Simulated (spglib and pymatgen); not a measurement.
Space group Amm2 (No. 38); a = 8.6873 Å, b = 5.3751 Å, c = 9.1436 Å, α = β = γ = 90.00°

```
atom  site  symmetry       x       y       z
----  ----  --------  ------  ------  ------
Ho      4c       .m.  0.3044  0.0000  0.3339
Ho      4c       .m.  0.1760  0.0000  0.6684
Al      4c       .m.  0.2345  0.0000  0.9949
Al      4e       m..  0.5000  0.2531  0.0869
Fe      2b       mm2  0.5000  0.5000  0.3328
Fe      4d       m..  0.0000  0.2310  0.4119
Fe      2a       mm2  0.0000  0.0000  0.1737
```

The cell is strained by -3 % along [100]; perpendicular directions and fractional coordinates are kept.

Problem. Give the symmetry of the changed crystal and its independent sites.

Solution. Orthorhombic, point group mm2 (order 4, from 4), Pearson symbol oS24. Geometry alone; nothing is said of energy. Sites in one of the equivalent settings:

Space group Amm2 (No. 38); a = 8.4267 Å, b = 5.3751 Å, c = 9.1436 Å, α = 90.00°, β = 90.00°, γ = 90.00°

| atom | site | symmetry | x | y | z |
|---|---|---|---|---|---|
| Ho | 4c | .m. | 0.3044 | 0.0000 | 0.3339 |
| Ho | 4c | .m. | 0.1760 | 0.0000 | 0.6684 |
| Al | 4c | .m. | 0.2345 | 0.0000 | 0.9949 |
| Al | 4e | m.. | 0.5000 | 0.2531 | 0.0869 |
| Fe | 2b | mm2 | 0.5000 | 0.5000 | 0.3328 |
| Fe | 4d | m.. | 0.0000 | 0.2310 | 0.4119 |
| Fe | 2a | mm2 | 0.0000 | 0.0000 | 0.1737 |

Coordinates from mp-1224022 of the Materials Project (computed, not measured). Worked out with spglib and pymatgen to 0.01 Å.
